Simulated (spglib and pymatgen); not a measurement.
Simulated powder pattern, Co Kα, λ = 1.79026 Å (kinematic, ideal powder, no thermal factors, no anomalous dispersion; the 14 strongest lines at most, above 1 %, up to 2θ = 90°):

```json
[
 {"2θ (°)": "15.52", "I/Imax (%)": "24"},
 {"2θ (°)": "34.11", "I/Imax (%)": "100"},
 {"2θ (°)": "34.41", "I/Imax (%)": "39"},
 {"2θ (°)": "39.90", "I/Imax (%)": "33"},
 {"2θ (°)": "40.60", "I/Imax (%)": "44"},
 {"2θ (°)": "40.74", "I/Imax (%)": "41"},
 {"2θ (°)": "46.62", "I/Imax (%)": "13"},
 {"2θ (°)": "48.47", "I/Imax (%)": "24"},
 {"2θ (°)": "49.12", "I/Imax (%)": "13"},
 {"2θ (°)": "51.83", "I/Imax (%)": "13"},
 {"2θ (°)": "59.69", "I/Imax (%)": "17"},
 {"2θ (°)": "65.16", "I/Imax (%)": "16"},
 {"2θ (°)": "65.66", "I/Imax (%)": "18"},
 {"2θ (°)": "75.62", "I/Imax (%)": "19"}
]
```

Problem. To which candidate does the pattern belong?
A. CaSiH2O4, Fdd2 (No. 43), a = 11.2765 Å, b = 19.9339 Å, c = 6.0541 Å, α = β = γ = 90.00°
B. Ca2GaFeO5, Pnma (No. 62), a = 5.4817 Å, b = 14.7363 Å, c = 5.6869 Å, α = β = γ = 90.00°
C. CaFe(SiO3)2, C2/c (No. 15), a = 9.9752 Å, b = 9.1545 Å, c = 5.3343 Å, α = γ = 90.00°, β = 105.38°
D. Ca3Si3H2O10, P-1 (No. 2), a = 6.8975 Å, b = 7.0528 Å, c = 9.5652 Å, α = 95.83°, β = 108.49°, γ = 95.54°

Solution. C, CaFe(SiO3)2, C2/c (No. 15), a = 9.9752 Å, b = 9.1545 Å, c = 5.3343 Å, α = γ = 90.00°, β = 105.38°

Other candidates: CaSiH2O4, DFT-relaxed, Materials Project mp-1199682; Ca2GaFeO5, DFT-relaxed, Materials Project mp-648069; Ca3Si3H2O10, DFT-relaxed, Materials Project mp-1202207.

Structure: Materials Project mp-18890, relaxed with DFT. (spglib and pymatgen; tolerance 0.01 Å.)
